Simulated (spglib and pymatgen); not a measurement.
Film: TlHg, Pm-3m (No. 221), a = b = c = 3.8446 Å, α = β = γ = 90.00°.

Substrate: MgO, Fm-3m (No. 225), a = b = c = 4.1940 Å, α = β = γ = 90.00°; face (110).

Problem. Find a small coincidence cell for low-index faces of TlHg on MgO (110), and its misfit.

Solution. One answer among several that fit: lattice matching after Zur and McGill, cells up to 250 Å², about 3 % in length and 1 % in angle, strain as put on the film; geometry alone, chemistry at the interface ignored.

```
film face  film meshes  substrate meshes  area (Å²)  side 1 (Å)  side 2 (Å)  angle (°)  strain 1 (%)  strain 2 (%)
---------  -----------  ----------------  ---------  ----------  ----------  ---------  ------------  ------------
(001)               16                19      236.3       12.23       19.45       83.6          +0.6          -0.8
(110)                9                16      199.0       11.86       16.78       90.0          +2.8          +2.8
(111)             none                 –          –           –           –          –             –             –
(211)                5                14      174.1        8.39       20.76       90.0          -2.4          -1.4
```

MgO: Structure: Materials Project mp-1265, relaxed with DFT.

Coordinates from mp-11473 of the Materials Project (computed, not measured). Worked out with spglib and pymatgen to 0.01 Å.
